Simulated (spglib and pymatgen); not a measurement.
Film: AlBO3, R-3c, hexagonal axes (No. 167), a = b = 4.5055 Å, c = 13.9029 Å, α = β = 90.00°, γ = 120.00°.

Substrate: GaN, P6₃mc (No. 186), a = b = 3.1889 Å, c = 5.1924 Å, α = β = 90.00°, γ = 120.00°; face (001).

Question: How well do low-index faces of AlBO3 match GaN (001)? Give a small common cell within about 3 % in length and 1 % in angle.

Answer: Several could match; the one computed here: lattice matching after Zur and McGill, cells up to 250 Å², about 3 % in length and 1 % in angle, strain as put on the film; geometry alone, chemistry at the interface ignored.

```json
[
 {"film face": "(001)", "film meshes": "9", "substrate meshes": "19", "area (Å²)": "167.3", "side 1 (Å)": "13.90", "side 2 (Å)": "13.90", "angle (°)": "60.0", "strain 1 (%)": "+2.8", "strain 2 (%)": "+2.8"},
 {"film face": "(100)", "film meshes": "3", "substrate meshes": "22", "area (Å²)": "193.8", "side 1 (Å)": "13.90", "side 2 (Å)": "14.61", "angle (°)": "72.5", "strain 1 (%)": "+2.8", "strain 2 (%)": "-0.0"},
 {"film face": "(110)", "film meshes": "6", "substrate meshes": "24", "area (Å²)": "211.4", "side 1 (Å)": "9.57", "side 2 (Å)": "22.32", "angle (°)": "81.8", "strain 1 (%)": "-0.6", "strain 2 (%)": "-2.0"},
 {"film face": "(012)", "film meshes": "none", "substrate meshes": "–", "area (Å²)": "–", "side 1 (Å)": "–", "side 2 (Å)": "–", "angle (°)": "–", "strain 1 (%)": "–", "strain 2 (%)": "–"}
]
```

GaN: The structure is the DFT-relaxed one (GGA, GGA+U or r2SCAN) of Materials Project entry mp-804.

Structure: Materials Project mp-8110, relaxed with DFT. (spglib and pymatgen; tolerance 0.01 Å.)
